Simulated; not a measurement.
# The potential step between two gates: 1T-GeClBr bilayer, AA

Two oppositely charged gates put a neutral stack in a displacement field D. The voltage between them is D/ε₀ times an electrical distance, shorter than the real one because the stack screens.

How it was computed: unnamed code, plane waves with PAW datasets (the program's set soft_2), r2SCAN-D4; isolated slab, charged sheets 4.5 Å from the outer atoms behind model barriers, atoms held. Voltages count from the uncharged case.

| run | D/ε₀ (V/nm) | step in an electron's potential, upper less lower gate (eV) |
| --- | --- | --- |
| run 1 | −3.619 | −3.380 |
| run 2 | −1.810 | −1.690 |
| run 3 | 0.000 | 0.000 |
| run 4 | 1.810 | 1.688 |
| run 5 | 3.619 | 3.375 |
| run 6 | 5.428 | ? |

**Question.** What value belongs in the row marked “?”, and how far can the other rows tell?

A least-squares line through the 5 rows shown has slope 0.9332 and intercept −0.0014; no row lies more than 0.001 eV off it. The size of the slope, 0.933 nm, is the electrical distance; the sheets are 1.829 nm apart, and screening reaches beyond the outer atoms. At 5.428 it gives 0.9332 × 5.428 + (−0.0014) = 5.064 eV, beyond the rows fitted. Rounding and scatter of the rows alone allow about ±0.002 eV there.

The run itself gives 5.057 eV: a miss of −0.007 eV, or 0.1 % of the value. Screening stays linear to within 1 % over this range.

**Limits.** The gates are model sheets, not atoms.

Wall times in the study that this comes from, which may hold more runs than are used here (r2SCAN-D4, GeBrCl, 6 atoms, cutoff 500 eV), all on 4 threads of Arm Neoverse V1, shared host:

| run | k-mesh | runs | wall time |
| --- | --- | --- | --- |
| cell relaxation | 12×12×1 | 1 | 5.4 min |
| SCF, bands and DOS | 30×30×1 | 3 | 3.1 to 3.5 min each |
| SCF and bands | 30×30×1 | 3 | 3.3 to 3.6 min each |
